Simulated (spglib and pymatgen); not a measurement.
PrAsO$_{4}$ structure problem

The cell below is in an arbitrary setting: basis, origin, orientation and order of atoms are not standard.

```xyz
12
Lattice="-2.0784 3.9618 -2.5576 -8.3040 -7.0953 -4.2428 1.6212 6.0586 2.8756" Properties=species:S:1:pos:R:3 pbc="T T T"
As    -4.6210     4.0609    -1.3695
As    -1.5058     3.8538     0.9700
O     -7.7955    -1.4322    -4.6561
O     -6.3018     0.9365    -3.4505
O     -6.0529    -1.7196    -2.5754
O     -1.4462     0.9196     0.1753
O     -4.3535     2.3968    -1.6156
O      0.0475     3.2884     1.3809
O     -3.3945    -0.5406    -1.6596
O     -1.6951     3.5757    -0.6998
Pr    -0.4690     7.6085     0.7518
Pr    -5.6578     0.3062    -1.1514
```

Question: Find the space group, the conventional cell and the occupied Wyckoff positions.

Answer: Tetragonal, point group 4/m, Pearson symbol tI24; the primitive cell holds 12 atoms. Sites, in one of the equivalent choices of origin:

Space group I4₁/a, origin choice 1 (No. 88); a = b = 5.1534 Å, c = 11.7175 Å, α = β = γ = 90.00°

```json
[
 {"atom": "Pr", "site": "4a", "symmetry": "-4..", "x": "0.0000", "y": "0.0000", "z": "0.0000"},
 {"atom": "As", "site": "4b", "symmetry": "-4..", "x": "0.0000", "y": "0.0000", "z": "0.5000"},
 {"atom": "O", "site": "16f", "symmetry": "1", "x": "0.2545", "y": "0.1341", "z": "0.1726"}
]
```

Coordinates from mp-754109 of the Materials Project (computed, not measured). By spglib and pymatgen, symprec 0.01 Å.
